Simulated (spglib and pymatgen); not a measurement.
Space group Fddd, origin choice 1 (No. 70); a = 6.791 Å, b = 9.750 Å, c = 20.186 Å, α = β = γ = 90.00°

| atom | site | symmetry | x | y | z |
|---|---|---|---|---|---|
| Na | 16g | ..2 | 0.0000 | 0.0000 | 0.3367 |
| Na | 8b | 222 | 0.5000 | 0.5000 | 0.5000 |
| Ca | 16g | ..2 | 0.0000 | 0.0000 | 0.1695 |
| Bi | 8a | 222 | 0.0000 | 0.0000 | 0.0000 |
| O | 32h | 1 | 0.2249 | 0.0049 | 0.0774 |
| O | 16f | .2. | 0.0000 | 0.2229 | 0.0000 |

**Question.** Which reflections appear in the electron diffraction pattern down [210]?

**Answer.** one of each Friedel pair, out to 0.59 1/Å (kinematic intensities, thin crystal, no double diffraction; above 0.5 % of the strongest):

| hkl | g (1/Å) | d (Å) | I (%) |
|---|---|---|---|
| 004 | 0.198 | 5.047 | 9.5 |
| 008 | 0.396 | 2.523 | 1.9 |
| 2 -4 2 | 0.515 | 1.943 | 2.4 |
| 2 -4 -2 | 0.515 | 1.943 | 2.4 |
| 2 -4 6 | 0.586 | 1.706 | 100 |
| 2 -4 -6 | 0.586 | 1.706 | 100 |

The structure is the DFT-relaxed one (GGA, GGA+U or r2SCAN) of Materials Project entry mp-557506. By spglib and pymatgen, symprec 0.01 Å.
